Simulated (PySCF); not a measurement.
Gas-phase reaction: VOF3 + 2 F = VF5 + O

Energies from PySCF (xtb for GFN2), thermal terms from the rigid-rotor harmonic-oscillator model, ideal gas at 1 bar. † marks an energy on the PBE0/def2-TZVP geometry and frequencies; other levels use their own. CCSD(T) freezes the core. 6-31G* has spherical d functions here. Open shells (unrestricted): F (multiplicity 2, electronic degeneracy 6), O (multiplicity 3, electronic degeneracy 9); the rest are closed-shell singlets. GFN2 has no spin-polarisation term. Spin-orbit splitting is ignored; it lowers the true energy and changes the entropy of F, O. CCSD(T) isn't extrapolated to the basis-set limit; its ΔH°(298 K) is -81.1 kJ in def2-SVP and -122.9 kJ in def2-TZVPP. The harmonic model lacks anharmonicity and excited electronic states, which grow with temperature; levels with a mode under 35 cm⁻¹ are left out. Soft modes under 120 cm⁻¹ make the harmonic entropy rough for VF5. Warning, large T1 diagnostic: VF5, VOF3 (CCSD(T)/def2-TZVPP†).

ΔH° and ΔS° at 298 K: CCSD(T)/def2-TZVPP† -123 kJ, -138 J/K; GFN2-xTB -22 kJ, -140 J/K; HF/6-31G* -83 kJ, -140 J/K; PBE/def2-TZVP† -197 kJ, -138 J/K.

With the heat capacities included, give log10 K (1 bar) at 500, 800, 1200, 1400, 2000 K from CCSD(T)/def2-TZVPP†, GFN2-xTB, HF/6-31G*, PBE/def2-TZVP†.


| T (K) | CCSD(T)/def2-TZVPP† | GFN2-xTB | HF/6-31G* | PBE/def2-TZVP† |
|---|---|---|---|---|
| 500 | 5.7 | -5.0 | 1.4 | 13.4 |
| 800 | 0.9 | -5.8 | -1.9 | 5.7 |
| 1200 | -1.8 | -6.2 | -3.6 | 1.5 |
| 1400 | -2.5 | -6.3 | -4.1 | 0.3 |
| 2000 | -3.8 | -6.5 | -5.0 | -1.9 |
